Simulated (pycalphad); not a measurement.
Computed with pycalphad from the COST 507 light-alloy database (1999), at 1 atm. The data set is of 1999 and partly superseded. Amounts are mole fractions of atoms.

Task: Give the equilibrium state of Mg-45.77Cu (wt.%) at 475 K.

Result: 
```
T = 475.00 K, P = 101325 Pa, N = 1 mol of atoms
G = -23470 J/mol, H = -2420 J/mol, S = 44.32 J/(mol K)  (SER reference)
chemical potentials (J/mol): Mg -16653, Cu -44590
phase             fraction      x(Mg)      x(Cu)
CUMG2               0.7320     0.6667     0.3333
HCP_A3              0.2680     1.0000    3.6e-06
```

Task: Give the equilibrium state of Mg-45.77Cu (wt.%) at 775 K.

Result: 
```
T = 775.00 K, P = 101325 Pa, N = 1 mol of atoms
G = -39056 J/mol, H = 11535 J/mol, S = 65.28 J/(mol K)  (SER reference)
chemical potentials (J/mol): Mg -32676, Cu -58824
phase             fraction      x(Mg)      x(Cu)
LIQUID              0.5774     0.8214     0.1786
CUMG2               0.4226     0.6667     0.3333
```

Database names, with the compositions (at.%) that they take in these runs: CUMG2: Mg 67 Cu 33. HCP_A3 is hcp.
